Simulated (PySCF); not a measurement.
B3LYP has the VWN-RPA correlation part, as in Gaussian. 

Cartesian coordinates (Å):
```xyz
12

Sc    -0.0429    -0.5982     0.1870
N     -0.9597    -1.4505    -1.2996
C     -0.4231    -1.4795    -2.6485
C     -2.2429    -2.1158    -1.1616
H     -0.2684    -2.5246    -3.0097
H     -1.1078    -0.9816    -3.3765
H      0.5557    -0.9577    -2.6927
H     -3.0217    -1.6512    -1.8130
H     -2.1822    -3.1940    -1.4455
H     -2.6024    -2.0615    -0.1128
Br     2.1340     0.4586    -0.3202
Br    -1.1797    -0.6886     2.3807
```
Charge 0, spin multiplicity 1.

Problem. What HOMO, charge on the central atom (meta-Löwdin), total energy, LUMO and HOMO–LUMO gap does B3LYP-D3(BJ)/def2-TZVP // PBE-D3(BJ)/def2-SVP (PySCF) give?

Solution. 
The HOMO comes out as -6.88 eV and the charge on the central atom (meta-Löwdin) comes out as 1.20 e. The total energy is -164464.04 eV. The LUMO comes out as -2.74 eV and the HOMO–LUMO gap is 4.13 eV.
